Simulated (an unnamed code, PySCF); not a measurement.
The pair A = AsH3 (SMILES [AsH3]) (first 4 atoms), B = CH2F2 (SMILES FCF); geometry from B3LYP-D3(BJ)/def2-TZVP.
(charge 0, multiplicity 1):
```xyz
9

As     0.6321    -0.2386     0.2675
H      1.4348     1.0017    -0.1023
H     -0.6770     0.5368     0.3063
H      0.4387    -0.6296    -1.1938
F      0.7496     1.2184     3.3167
C      0.3432     0.0850     3.9589
F     -1.0017    -0.0455     3.7881
H      0.5523     0.1964     5.0239
H      0.8390    -0.7704     3.4995
```

Correlated levels freeze the cores. Filled d and f shells under p-block atoms count as core. Rows in 6-31G* carry no dispersion term and start afresh at each structure (6-31G* with six Cartesian d functions); the Pople sets are all-electron and without relativity.

Run with the unnamed code (Gaussian orbitals); PySCF for 6-31G* rows. Each number belongs to the level named beside it.

Total energies (hartree), monomers frozen at their geometry in the pair:

| structure | HF/6-31G* | MP2/aug-cc-pVDZ | CCSD(T)/aug-cc-pVDZ |
|---|---|---|---|
| AB | -2473.5265900 | -2474.5193812 | -2474.5828697 |
| A in the pair's basis | -2235.6298887 | -2236.0321533 | -2236.0647775 |
| B in the pair's basis | -237.8969949 | -238.4852854 | -238.5162264 |
| A | -2235.6298517 | -2236.0313985 | -2236.0639904 |
| B | -237.8949407 | -238.4845452 | -238.5154190 |

Task: Work out the interaction energy without and with the counterpoise correction, and the superposition error, for each level.

Result: 
E(AB) − E(A) − E(B), times 627.509 kcal/mol, with the monomers in their own basis and then in the pair's basis:
- HF/6-31G*: -1.13 uncorrected, 0.18 corrected; the monomers gain 1.31 kcal/mol from borrowed functions
- MP2/aug-cc-pVDZ: -2.16 uncorrected, -1.22 corrected; the monomers gain 0.94 kcal/mol from borrowed functions
- CCSD(T)/aug-cc-pVDZ: -2.17 uncorrected, -1.17 corrected; the monomers gain 1.00 kcal/mol from borrowed functions

The unnamed code is a quantum-chemistry and plane-wave program.
